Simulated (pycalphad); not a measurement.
An equivalent pycalphad script:

```python
from pycalphad import Database, equilibrium, calculate, variables as v
import numpy as np
db = Database('COST507.tdb')
comps = ['TA', 'TI', 'VA']
phases = ['BCC_A2', 'HCP_A3', 'LIQUID']
eq = equilibrium(db, comps, phases, {v.X('TI'): 0.17, v.T: np.arange(3500, 499, -100), v.P: 101325, v.N: 1}, output=['HM', 'SM'])
```

Computed with pycalphad from the COST 507 light-alloy database (1999), at 1 atm. The database dates from 1999; later assessments differ in places, in temperatures and in the compounds included. Phase fractions are per mole of atoms. Kinetics are ignored, which matters at the lower temperatures.

Results at three of the temperatures:

```
T = 3000.00 K, P = 101325 Pa, N = 1 mol of atoms
G = -248595 J/mol, H = 114477 J/mol, S = 121.02 J/(mol K)  (SER reference)
chemical potentials (J/mol): Ta -242435, Ti -278671
phase             fraction      x(Ta)      x(Ti)
LIQUID              0.8750     0.8183     0.1817
BCC_A2              0.1250     0.9119     0.0881
```

```
T = 2800.00 K, P = 101325 Pa, N = 1 mol of atoms
G = -225728 J/mol, H = 79400 J/mol, S = 108.97 J/(mol K)  (SER reference)
chemical potentials (J/mol): Ta -223082, Ti -238646
phase             fraction      x(Ta)      x(Ti)
BCC_A2              1.0000     0.8300     0.1700
```

```
T = 1200.00 K, P = 101325 Pa, N = 1 mol of atoms
G = -71118 J/mol, H = 27050 J/mol, S = 81.81 J/(mol K)  (SER reference)
chemical potentials (J/mol): Ta -71630, Ti -68620
phase             fraction      x(Ta)      x(Ti)
BCC_A2              1.0000     0.8300     0.1700
```

Changes of the phase set, refined by bisection:

| T (K) | phases above | phases below |
|---|---|---|
| 3018.8 | liquid | bcc + liquid |
| 2805.6 | bcc + liquid | bcc |
| 679.7 | bcc | bcc + hcp |

BCC_A2 is bcc.
